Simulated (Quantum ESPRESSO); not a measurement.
```yaml
crystal:
  lattice:
    - [0.00000, 5.69585, 5.69585]
    - [5.69585, 0.00000, 5.69585]
    - [5.69585, 5.69585, 0.00000]
  atoms:
    - { symbol: Rb, position: [0.75000, 0.75000, 0.75000] }
    - { symbol: Rb, position: [0.25000, 0.25000, 0.25000] }
    - { symbol: Na, position: [0.50000, 0.50000, 0.50000] }
    - { symbol: Tl, position: [0.00000, 0.00000, 0.00000] }
    - { symbol: Br, position: [0.75594, 0.24406, 0.24406] }
    - { symbol: Br, position: [0.24406, 0.75594, 0.75594] }
    - { symbol: Br, position: [0.24406, 0.75594, 0.24406] }
    - { symbol: Br, position: [0.75594, 0.24406, 0.75594] }
    - { symbol: Br, position: [0.24406, 0.24406, 0.75594] }
    - { symbol: Br, position: [0.75594, 0.75594, 0.24406] }
```
The geometry is a computed Materials Project entry, not a measured one. It is Rb2NaTlBr6 in Fm-3m; whether this form has been observed was not checked. Stability against distortions was not tested.

A lattice sum over point charges, one formal value an element (Rb +1, Na +1, Tl +3, Br -1), with no Sternheimer factor, costs far less than a self-consistent run. Taken along the main axis of each site's self-consistent tensor, it gives:

```tsv
site	V along that axis, point charges (a.u.)
Br (atoms 5, 6, 7, 8, 9, 10)	0.036
```

Question: How do the values of a PBE PAW density (pw.x of a modified build of Quantum ESPRESSO, JTH datasets) with the all-electron reconstruction of Petrilli and co-workers compare?

Answer: 
```json
[
 {"site": "Br", "Vzz, PAW (a.u.)": "3.093", "PAW over point charges": "85"}
]
```
  Cores are frozen. Against all-electron runs on small test molecules, this scheme's |Vzz| missed by −5 % on Br.
